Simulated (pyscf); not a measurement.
Structures and frequencies: ωB97X-D3(BJ)/def2-SVP in PySCF.

### Question
PBE/def2-TZVP puts the barrier of H₃Si–O–SiH₂–O–B(Br)–Br (SMILES [SiH3]O[SiH2]OB(Br)Br) + HBr (SMILES Br) → HO–SiH₂–O–SiH₃ (SMILES O[SiH2]O[SiH3]) + Br–B(Br)–Br (SMILES BrB(Br)Br) (four-centre exchange; singlet surface; B–O, Br–H broken, H–O, B–Br formed) at 88.0 kJ/mol and the reaction energy at +55.0 kJ/mol, from the separated reactants. What do r²SCAN/def2-TZVP, PBE0-D3(BJ)/def2-TZVP, ωB97M-D3(BJ)/def2-TZVP give on the same structures?

### Answer
r²SCAN: ΔE‡ = 91.1 kJ/mol, ΔE = +66.6 kJ/mol; PBE0-D3(BJ): ΔE‡ = 84.1 kJ/mol, ΔE = +67.3 kJ/mol; ωB97M-D3(BJ): ΔE‡ = 105.3 kJ/mol, ΔE = +76.0 kJ/mol. PBE's barrier lies among them. Its reaction energy lies under all of them, by 11.6 to 21.1 kJ/mol. On the product side the descent ends in an adduct with a B–O contact (not fully relaxed), 58.9 kJ/mol under the separated species and 83.3 kJ/mol under the saddle at ωB97X-D3(BJ)/def2-TZVP. What is counted as broken (B–O) persists as a longer contact in the product adduct; parting that adduct is a step of its own. At ωB97X-D3(BJ)/def2-TZVP the barrier from the zero used here is 95.7 kJ/mol. This is the saddle that the search found; another between the same sides may lie lower. Elements up to Kr have no core potential and no relativistic terms here.
